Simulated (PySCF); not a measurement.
Gas-phase reaction: 2 H3SiOH + HCHO (formaldehyde) + 2 CH3SiH → 3 H3SiOCH3 + Si

Energies from PySCF (xtb for GFN2), thermal terms from the rigid-rotor harmonic-oscillator model, ideal gas at 1 bar. † marks an energy on the PBE0/def2-TZVP geometry and frequencies; other levels use their own. 6-31G* has spherical d functions here. Open shells (unrestricted): Si (multiplicity 3, electronic degeneracy 9); the rest are closed-shell singlets. GFN2 has no spin-polarisation term. Spin-orbit splitting is ignored; it lowers the true energy and changes the entropy of Si. B3LYP is the form with VWN-RPA correlation. H3SiOH, CH3SiH: computed as isolated molecules; such fragments, hydroxides, amides, oligomers or adducts are transient or little studied in the gas. The harmonic model lacks anharmonicity and excited electronic states, which grow with temperature; levels with a mode under 35 cm⁻¹ are left out. Internal rotation in H3SiOH, CH3SiH, H3SiOCH3 is treated as a harmonic vibration of one conformer, which makes the entropy rough.

ΔH° and ΔS° at 298 K: B3LYP/6-31G* -87 kJ, -194 J/K; B3LYP/def2-TZVP† -35 kJ, -192 J/K; GFN2-xTB -198 kJ, -187 J/K.

**Question.** With the heat capacities included, give log10 K (1 bar) at 500, 600, 800, 1400, 1800 K from B3LYP/6-31G*, B3LYP/def2-TZVP†, GFN2-xTB.

**Answer.** 
```
T (K)  B3LYP/6-31G*  B3LYP/def2-TZVP†  GFN2-xTB
-----  ------------  ----------------  --------
500            -1.1              -6.5      10.9
600            -2.7              -7.1       7.4
800            -4.6              -7.9       3.1
1400           -7.0              -8.8      -2.2
1800           -7.6              -9.0      -3.7
```
